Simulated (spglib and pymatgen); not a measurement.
Space group Pnma (No. 62); a = 10.5942 Å, b = 6.1786 Å, c = 4.7920 Å, α = β = γ = 90.00°

```json
[
 {"atom": "Li", "site": "4a", "symmetry": "-1", "x": "0.0000", "y": "0.0000", "z": "0.0000"},
 {"atom": "Mn", "site": "4c", "symmetry": ".m.", "x": "0.2188", "y": "0.7500", "z": "0.4725"},
 {"atom": "P", "site": "4c", "symmetry": ".m.", "x": "0.0921", "y": "0.2500", "z": "0.4105"},
 {"atom": "O", "site": "4c", "symmetry": ".m.", "x": "0.0966", "y": "0.2500", "z": "0.7314"},
 {"atom": "O", "site": "4c", "symmetry": ".m.", "x": "0.4556", "y": "0.2500", "z": "0.2100"},
 {"atom": "O", "site": "8d", "symmetry": "1", "x": "0.1611", "y": "0.0495", "z": "0.2775"}
]
```

Primitive lattice vectors (Å):
```
10.5942   0.0000   0.0000
 0.0000   6.1786   0.0000
 0.0000   0.0000   4.7920
```

Problem. Give the reciprocal lattice vectors (with 2π) and the volume of the Brillouin zone.

Solution. rows in 1/Å:
```
0.5931  0.0000  0.0000
0.0000  1.0169  0.0000
0.0000  0.0000  1.3112
```

Zone volume 0.7908 Å⁻³.

Problem. Reduce the Γ-centred 4×6×8 Monkhorst–Pack mesh by symmetry and time reversal: how many points are left?

Solution. 60 of 192.

Structure: Materials Project mp-18997, relaxed with DFT. Analysis: spglib and pymatgen, 0.01 Å.
